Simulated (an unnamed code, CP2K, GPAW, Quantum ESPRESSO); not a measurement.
**Code comparison for YAl2Ge2 (P1, 5 atoms in the cell)**

Self-consistent single point.

```
CELL_PARAMETERS angstrom
      4.29086     0.00000     0.00000
     -2.14543     3.71599     0.00000
      0.00000     0.00000     6.62146
ATOMIC_POSITIONS crystal
  Y  0.00183 0.00523 0.00413
  Al 0.66517 0.33310 0.34699
  Al 0.33122 0.66646 0.64768
  Ge 0.66820 0.33701 0.74238
  Ge 0.33358 0.65820 0.25881
```

Shared settings, as the unnamed code writes them: kpoints.mp_grid.grid = 5 5 3; scf.occupations.method = fermi_dirac; scf.occupations.width = 0.1 eV. Potentials and cutoffs stand in the table.

```csv
code,model,pressure (GPa),largest force (eV/Å),cutoff
CP2K,"LDA (Pade form), GPW, DZVP-MOLOPT-SR-GTH basis, GTH-PADE potentials (GTH_POTENTIALS)",-4.93,0.353,grid 500 Ry
Quantum ESPRESSO,"LDA (PZ), PSlibrary ultrasoft (LDA) pseudopotentials",-4.37,0.354,45 Ry
unnamed code,"LDA (PW92), PAW files made with PBE",-4.58,0.352,default
GPAW,"LDA (Perdew-Wang 92), GPAW PAW datasets LDA (gpaw-data 1.0.1)",-4.30,0.352,600 eV
```

Size of the force on each atom (eV/Å): Sizes of forces hide their directions.

```csv
code,Y1,Al2,Al3,Ge4,Ge5
CP2K,0.237,0.345,0.092,0.176,0.353
Quantum ESPRESSO,0.240,0.353,0.095,0.144,0.354
unnamed code,0.238,0.345,0.091,0.156,0.352
GPAW,0.237,0.341,0.092,0.129,0.352
```

The spread over the programs that give each value: pressure within 0.63 GPa; largest force within 0.002 eV/Å.

CP2K uses small atom-centred bases, whose incompleteness enters pressures, forces and empty levels differently from a plane-wave cutoff. The unnamed code's pressure is given at a fixed set of plane waves, as the other plane-wave codes print theirs. The same LDA comes in different parametrisations, which differ slightly.

The starting cell comes from a database of computed structures (which also holds hypothetical and non-ambient phases and stackings), without a prior relaxation at this level. Its atoms were displaced at random from the sites of space group no. 164.

Left out of this page: Elk (not drawn, or without a comparable value).

Keys are those of the unnamed code.
